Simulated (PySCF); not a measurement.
Gas-phase reaction: 3 CH3CN + 2 C3H6 (cyclic) = 3 CH2NH + 3 C3H4 (allene)

Method: PySCF energies plus ideal-gas RRHO corrections (1 bar). † marks an energy on the PBE0/def2-TZVP geometry and frequencies. MP2 freezes the core. All species are closed-shell singlets. B3LYP is the form with VWN-RPA correlation. CH2NH: computed as isolated molecules; such fragments, hydroxides, amides, oligomers or adducts are transient or little studied in the gas. MP2 isn't extrapolated to the basis-set limit.

```tsv
level	ΔH°(298 K), kJ
B3LYP/def2-TZVP†	[?]
BLYP/def2-TZVP†	389
M06-2X/def2-TZVP†	529
MP2/def2-SVP†	[?]
PBE0/def2-SVP†	[?]
ωB97X-V/def2-TZVP†	542
```

Q: Fill in the missing entries.

A: 
- B3LYP/def2-TZVP†, ΔH°(298 K), kJ: 439
- MP2/def2-SVP†, ΔH°(298 K), kJ: 643
- PBE0/def2-SVP†, ΔH°(298 K), kJ: 546
